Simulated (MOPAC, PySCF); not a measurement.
Constitutional and geometric isomers with formula CH5BSi. Isolated molecules, 0 K electronic values unless said otherwise. One relaxed conformer stands for each flexible species; it need not be the lowest. Strings in code marks are SMILES.

Quantity: electronic energy of isomers of CH5BSi relative to `[H]/B=C\[SiH3]`, in kJ/mol. Semi-empirical values (MOPAC) are differences of heats of formation.

Level 1: B3LYP/3-21G // r2SCAN-D4/def2-TZVP (PySCF)
Level 2: PBE/6-31G* // r2SCAN-D4/def2-TZVP (PySCF)
Level 3: HF/3-21G // r2SCAN-D4/def2-TZVP (PySCF)
Level 4: PM6 // r2SCAN-D4/def2-TZVP (MOPAC)

```csv
species,level 1,level 2,level 3,level 4
`B[SiH]=C`,24.69,43.7,48.0,264.5
`BC=[SiH2]`,…,-6.27,-8.44,61.1
`B1C[SiH2]1`,29.06,13.46,…,…
`[H]/B=[SiH]/C`,70.9,100.8,…,…
`C=B[SiH3]`,-0.25,26.22,3.35,162.3
`CB=[SiH2]`,31.21,50.3,…,249.4
```

Problem. Complete the blanks.

Solution. 
- `BC=[SiH2]`, level 1: -18.52
- `B1C[SiH2]1`, level 3: 62.3
- `B1C[SiH2]1`, level 4: 179.6
- `[H]/B=[SiH]/C`, level 3: 79.0
- `[H]/B=[SiH]/C`, level 4: 325.9
- `CB=[SiH2]`, level 3: 54.1
